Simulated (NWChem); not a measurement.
C2H9AlO; SMILES of its parts O.[AlH]([CH3])[CH3]

```xyz
13

Al    -0.1509     0.1249     0.4682
H      0.2552    -0.0150     2.0256
C     -0.1563     1.9304    -0.3181
H      0.7263     2.5247    -0.0269
H     -1.0407     2.4993     0.0195
H     -0.1952     1.9125    -1.4207
C     -1.3816    -1.2443    -0.2654
H     -1.3779    -1.2861    -1.3696
H     -2.4223    -1.0102     0.0214
H     -1.1899    -2.2657     0.1091
O      1.5984    -0.7075    -0.2232
H      1.4380    -1.5529    -0.6641
H      2.2084    -0.8867     0.5049
```
Atoms are numbered in this order, from 1.

Program: NWChem. Pople sets run with spherical d functions. Medium grid unless said otherwise, to which SCAN and Minnesota functionals are sensitive. Geometry: optimised at PBE0/def2-SVP. Hybrids' shares of exact exchange are those that their runs print; pure functionals count as 0. The functionals differ in more than this share.

```csv
row,share of exact exchange,highest occupied level (eV)
PBE/6-31G*,0.00,-5.46
SCAN/6-31G*,0.00,-5.79
B3LYP/6-31G*,0.20,withheld
PBE0/6-31G*,0.25,-6.81
PW6B95/6-31G*,0.28,-6.87
MN15/6-31G*,0.44,-7.49
```

Fit a straight line of the last column on the one before it, predict the withheld value, and compare with the run.


1. Means of the 5 shown rows: x = 0.194, y = -6.484. Slope Σ(x − x̄)(y − ȳ)/Σ(x − x̄)² = -0.6322/0.1463 = -4.321; intercept -5.646.
2. The shown rows scatter about the line by 0.115 (root mean square); the largest residual is +0.19, at PBE/6-31G*.
3. At x = 0.20 (B3LYP/6-31G*; inside the shown range) the line gives -6.51.
4. The run gives -6.54, -0.03 from the line, 0.3 times the scatter.
